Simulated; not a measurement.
Input file for the program: U-B3LYP-D3(BJ)/def2-TZVP on H4Si2 (SMILES [SiH2]=[SiH2]), 2S+1 = 3, a spin state set in the input, which need not be the lowest.

Input for the program:
```yaml
crystal:
  periodic: [false, false, false]
  atoms:
    - {symbol: Si, position_ang: [-1.08938775, -0.21227341, -0.18247967]}
    - {symbol: Si, position_ang: [1.09278843, 0.21266070, -0.16341240]}
    - {symbol: H, position_ang: [-1.92890328, 0.92985854, -0.57483290]}
    - {symbol: H, position_ang: [-1.96900235, -0.98953799, 0.71508654]}
    - {symbol: H, position_ang: [1.93848562, -0.92860935, -0.54532492]}
    - {symbol: H, position_ang: [1.95601932, 0.98790151, 0.75096336]}
basis:
  gaussian:
    orbitals: def2-TZVP
hamiltonian:
  xc: b3lyp
  dispersion: d3bj
magnetization: {spin_polarized: true, initial_magnetization: 2}
relax: {f_tol: 0.003, max_steps: 120}
```

It printed:

```
WARN dft: RAYON_NUM_THREADS=1 ignored (pool sized by the plan → 1); use --threads N
Functional definition: B3LYP
integrals: 0.02 GiB planned
698 factors; their error is unknown
mean field: 0.33 GiB planned
mean field evaluation 1: about -15818.2157 eV, gradient 9.4e0 eV
mean field evaluation 2: about -15818.8627 eV, gradient 3.7e0 eV
mean field evaluation 4: about -15818.9588 eV, gradient 2.5e-1 eV
mean field evaluation 8: about -15819.0095 eV, gradient 6.2e-3 eV
mean field -15819.00948185 eV, -581.3378759483 hartree, gradient 3.3e-5 eV, S^2 2.004978; 0 other end points of the search recorded, 0 dependent functions left out
the calculation of the forces begins
reference -15819.00972316 eV, -581.3378848161 hartree; 17, 15 occupied and 81, 83 virtual orbitals, 698 factors
relax step   1: F+E_penalty+E_count = -15819.23391550 eV  Δ(F+E_penalty+E_count) = +0.000e0 eV  max|allowed force component| = 1.064e0 eV/Å  Δτ_max = 0.0000 Å  (26 SCF iters, accepted)
these checks for a lower state are left out or cut short: starts, cluster_reference, orbital_swaps, neighbouring_geometries, increment
integrals: 0.02 GiB planned
698 factors; their error is unknown
mean field: 0.33 GiB planned
mean field evaluation 16: about -15819.1191 eV, gradient 1.4e-1 eV
mean field -15819.16939190 eV, -581.3437525343 hartree, gradient 8.1e-6 eV, S^2 2.005005; 0 other end points of the search recorded, 0 dependent functions left out
the calculation of the forces begins
reference -15819.16963901 eV, -581.3437616155 hartree; 17, 15 occupied and 81, 83 virtual orbitals, 698 factors
relax step   2: F+E_penalty+E_count = -15819.39469872 eV  Δ(F+E_penalty+E_count) = -1.608e-1 eV  max|allowed force component| = 4.576e-1 eV/Å  Δτ_max = 0.1948 Å  (29 SCF iters, accepted)
these checks for a lower state are left out or cut short: starts, cluster_reference, orbital_swaps, neighbouring_geometries, increment
integrals: 0.02 GiB planned
698 factors; their error is unknown
mean field: 0.33 GiB planned
mean field -15819.20478249 eV, -581.3450531144 hartree, gradient 1.4e-5 eV, S^2 2.004840; 0 other end points of the search recorded, 0 dependent functions left out
the calculation of the forces begins
reference -15819.20503364 eV, -581.3450623439 hartree; 17, 15 occupied and 81, 83 virtual orbitals, 698 factors
relax step   3: F+E_penalty+E_count = -15819.43139454 eV  Δ(F+E_penalty+E_count) = -3.670e-2 eV  max|allowed force component| = 3.086e-1 eV/Å  Δτ_max = 0.1491 Å  (29 SCF iters, accepted)
these checks for a lower state are left out or cut short: starts, cluster_reference, orbital_swaps, neighbouring_geometries, increment
integrals: 0.02 GiB planned
698 factors; their error is unknown
mean field: 0.33 GiB planned
mean field evaluation 32: about -15819.2161 eV, gradient 2.2e-5 eV
mean field -15819.21611955 eV, -581.3454697438 hartree, gradient 6.0e-5 eV, S^2 2.004898; 0 other end points of the search recorded, 0 dependent functions left out
the calculation of the forces begins
reference -15819.21637177 eV, -581.3454790127 hartree; 17, 15 occupied and 81, 83 virtual orbitals, 698 factors
relax step   4: F+E_penalty+E_count = -15819.44175154 eV  Δ(F+E_penalty+E_count) = -1.036e-2 eV  max|allowed force component| = 9.416e-2 eV/Å  Δτ_max = 0.0412 Å  (27 SCF iters, accepted)
these checks for a lower state are left out or cut short: starts, cluster_reference, orbital_swaps, neighbouring_geometries, increment
integrals: 0.02 GiB planned
698 factors; their error is unknown
mean field: 0.33 GiB planned
mean field -15819.21851015 eV, -581.3455575965 hartree, gradient 5.7e-5 eV, S^2 2.004855; 0 other end points of the search recorded, 0 dependent functions left out
the calculation of the forces begins
reference -15819.21876231 eV, -581.3455668632 hartree; 17, 15 occupied and 81, 83 virtual orbitals, 698 factors
relax step   5: F+E_penalty+E_count = -15819.44487507 eV  Δ(F+E_penalty+E_count) = -3.124e-3 eV  max|allowed force component| = 3.830e-2 eV/Å  Δτ_max = 0.0309 Å  (26 SCF iters, accepted)
these checks for a lower state are left out or cut short: starts, cluster_reference, orbital_swaps, neighbouring_geometries, increment
integrals: 0.02 GiB planned
698 factors; their error is unknown
mean field: 0.33 GiB planned
mean field -15819.21902401 eV, -581.3455764808 hartree, gradient 5.8e-5 eV, S^2 2.004858; 0 other end points of the search recorded, 0 dependent functions left out
the calculation of the forces begins
reference -15819.21927625 eV, -581.3455857503 hartree; 17, 15 occupied and 81, 83 virtual orbitals, 698 factors
relax step   6: F+E_penalty+E_count = -15819.44535881 eV  Δ(F+E_penalty+E_count) = -4.837e-4 eV  max|allowed force component| = 2.142e-2 eV/Å  Δτ_max = 0.0110 Å  (27 SCF iters, accepted)
these checks for a lower state are left out or cut short: starts, cluster_reference, orbital_swaps, neighbouring_geometries, increment
integrals: 0.02 GiB planned
698 factors; their error is unknown
mean field: 0.33 GiB planned
mean field -15819.21195736 eV, -581.3453167860 hartree, gradient 1.5e-5 eV, S^2 2.004929; 0 other end points of the search recorded, 0 dependent functions left out
the calculation of the forces begins
reference -15819.21220889 eV, -581.3453260295 hartree; 17, 15 occupied and 81, 83 virtual orbitals, 698 factors
relax step   7: F+E_penalty+E_count = -15819.43771814 eV  Δ(F+E_penalty+E_count) = +7.641e-3 eV  max|allowed force component| = 1.873e-1 eV/Å  Δτ_max = 0.0691 Å  (27 SCF iters, rejected (line search))
these checks for a lower state are left out or cut short: starts, cluster_reference, orbital_swaps, neighbouring_geometries, increment
integrals: 0.02 GiB planned
698 factors; their error is unknown
mean field: 0.33 GiB planned
mean field -15819.21958262 eV, -581.3455970091 hartree, gradient 6.1e-5 eV, S^2 2.004865; 0 other end points of the search recorded, 0 dependent functions left out
the calculation of the forces begins
reference -15819.21983493 eV, -581.3456062812 hartree; 17, 15 occupied and 81, 83 virtual orbitals, 698 factors
relax step   8: F+E_penalty+E_count = -15819.44593749 eV  Δ(F+E_penalty+E_count) = -5.787e-4 eV  max|allowed force component| = 1.851e-2 eV/Å  Δτ_max = 0.0331 Å  (25 SCF iters, accepted)
these checks for a lower state are left out or cut short: starts, cluster_reference, orbital_swaps, neighbouring_geometries, increment
integrals: 0.02 GiB planned
698 factors; their error is unknown
mean field: 0.33 GiB planned
mean field -15819.21957319 eV, -581.3455966627 hartree, gradient 1.3e-5 eV, S^2 2.004863; 0 other end points of the search recorded, 0 dependent functions left out
the calculation of the forces begins
reference -15819.21982551 eV, -581.3456059350 hartree; 17, 15 occupied and 81, 83 virtual orbitals, 698 factors
relax step   9: F+E_penalty+E_count = -15819.44596074 eV  Δ(F+E_penalty+E_count) = -2.324e-5 eV  max|allowed force component| = 7.269e-3 eV/Å  Δτ_max = 0.0030 Å  (23 SCF iters, accepted)
these checks for a lower state are left out or cut short: starts, cluster_reference, orbital_swaps, neighbouring_geometries, increment
integrals: 0.02 GiB planned
698 factors; their error is unknown
mean field: 0.33 GiB planned
mean field evaluation 64: about -15819.2196 eV, gradient 1.3e-5 eV
mean field -15819.21957434 eV, -581.3455967047 hartree, gradient 3.8e-5 eV, S^2 2.004862; 0 other end points of the search recorded, 0 dependent functions left out
the calculation of the forces begins
reference -15819.21982666 eV, -581.3456059774 hartree; 17, 15 occupied and 81, 83 virtual orbitals, 698 factors
relax step  10: F+E_penalty+E_count = -15819.44596366 eV  Δ(F+E_penalty+E_count) = -2.920e-6 eV  max|allowed force component| = 2.996e-4 eV/Å  Δτ_max = 0.0007 Å  (21 SCF iters, accepted)
integrals: 0.02 GiB planned
698 factors; their error is unknown
mean field: 0.33 GiB planned
mean field -15819.21957434 eV, -581.3455967047 hartree, gradient 3.8e-5 eV, S^2 2.004862; 1 other end points of the search recorded, 0 dependent functions left out
the calculation of the forces begins
reference -15819.21982666 eV, -581.3456059774 hartree; 17, 15 occupied and 81, 83 virtual orbitals, 698 factors
Total energy: -15819.44621598 eV, -581.3539256315 hartree
Atom 0 at    -1.139108    -0.206392    -0.333206 Å, force     0.000300     0.000220     0.000071 eV/Å
Atom 1 at     1.144556     0.207293    -0.313371 Å, force    -0.000292    -0.000214     0.000054 eV/Å
Atom 2 at    -1.940230     1.025474    -0.545219 Å, force     0.000120    -0.000029    -0.000031 eV/Å
Atom 3 at    -1.686222    -0.945976     0.838069 Å, force     0.000099    -0.000100    -0.000033 eV/Å
Atom 4 at     1.949179    -1.023985    -0.515298 Å, force    -0.000127     0.000022    -0.000032 eV/Å
Atom 5 at     1.671824     0.943587     0.869025 Å, force    -0.000100     0.000101    -0.000028 eV/Å
Dipole moment:     0.000142     0.000023    -0.016986 e Å
```

The run converged.

Cost: very roughly 30 core-seconds.
